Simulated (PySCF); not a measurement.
Gas-phase reaction: C4H8 (cyclic) = C4H8 (trans-2-butene)

Energies from PySCF (xtb for GFN2), thermal terms from the rigid-rotor harmonic-oscillator model, ideal gas at 1 bar. The comparison is the NASA 1993 polynomial table, which mixes measured and estimated data. † marks an energy on the PBE0/def2-TZVP geometry and frequencies; other levels use their own. All species are closed-shell singlets. The harmonic model lacks anharmonicity and excited electronic states, which grow with temperature; levels with a mode under 35 cm⁻¹ are left out. Internal rotation in C4H8 (trans-2-butene) is treated as a harmonic vibration of one conformer, which makes the entropy rough. The table's entry may be an old estimate for C4H8 (cyclic), C4H8 (trans-2-butene) (not checked at source).

ΔH° and ΔS° at 298 K: table -39 kJ, 32 J/K; BLYP/def2-TZVP† -62 kJ, 29 J/K; GFN2-xTB 24 kJ, 27 J/K; HF/def2-TZVP† -51 kJ, 29 J/K.

### Question
With the heat capacities included, give log10 K at 500, 600, 1400, 1600, 2500 K for each.

### Answer
| T (K) | table | BLYP/def2-TZVP† | GFN2-xTB | HF/def2-TZVP† |
|---|---|---|---|---|
| 500 | 5.9 | 8.0 | -1.0 | 7.0 |
| 600 | 5.2 | 7.0 | -0.5 | 6.1 |
| 1400 | 3.4 | 4.1 | 0.9 | 3.7 |
| 1600 | 3.2 | 3.8 | 1.0 | 3.5 |
| 2500 | 2.7 | 3.2 | 1.4 | 3.0 |
Ten kJ in ΔG° is worth 1.04 decades in K at 500 K and 0.21 at 2500 K. Holding ΔH° and ΔS° at their 298 K values would give 2.5 (table), 2.8 (BLYP/def2-TZVP†), 0.9 (GFN2-xTB) at 2500 K.
